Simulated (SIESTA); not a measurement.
Band structure of VPt (P1, 2 atoms in the cell).

```yaml
crystal:
  lattice:
    - [2.68627, 0.00000, 0.00000]
    - [0.00000, 2.68627, 0.00000]
    - [0.00000, 0.00000, 3.89258]
  atoms:
    - { symbol: V, position: [0.47178, 0.46256, 0.50836] }
    - { symbol: Pt, position: [0.02822, 0.03744, 0.99164] }
```

Method: LDA PW92, numerical atomic orbitals DZP, PseudoDojo LDA standard norm-conserving potentials (rewritten from UPF to PSML) (SIESTA).

Settings: XC.functional = LDA; XC.authors = PW92; potentials = PseudoDojo LDA standard; PAO.BasisSize = DZP; PAO.EnergyShift = 0.01 Ry; MeshCutoff = 300 Ry; kgrid.MonkhorstPack = 8 8 6; OccupationFunction = MP; OccupationMPOrder = 0; ElectronicTemperature = 0.136 eV; MaxSCFIterations = 150; SCF.Mixer.Method = Broyden; SCF.Mixer.Weight = 0.2; SCF.Mixer.History = 8.

The starting cell comes from a database of computed structures (which also holds hypothetical and non-ambient phases and stackings), without a prior relaxation at this level. Its atoms were displaced at random from the sites of space group no. 123. Spin-orbit coupling is off. Spin polarisation is off. Values carry the incompleteness of an atom-centred basis.

Levels in eV from the Fermi level, bands 13 to 18:
```json
[
 {"point": "Γ", "13": "-2.99", "14": "-1.37", "15": "-1.33", "16": "-0.11", "17": "1.86", "18": "2.02"},
 {"point": "X", "13": "-3.30", "14": "-2.57", "15": "-1.50", "16": "-1.02", "17": "0.71", "18": "1.41"},
 {"point": "M", "13": "0.16", "14": "0.40", "15": "1.57", "16": "1.65", "17": "1.87", "18": "2.50"},
 {"point": "Z", "13": "-3.08", "14": "-2.77", "15": "-1.35", "16": "-1.21", "17": "-0.05", "18": "0.98"},
 {"point": "R", "13": "-2.85", "14": "-1.00", "15": "-0.68", "16": "0.15", "17": "0.82", "18": "1.52"},
 {"point": "A", "13": "-2.60", "14": "-1.78", "15": "-1.12", "16": "0.17", "17": "1.00", "18": "3.06"}
]
```

Bands cross the Fermi level along this path, so the cell is metallic at this level.

Higher empty bands are left out: an atom-centred basis made for the valence describes them poorly.
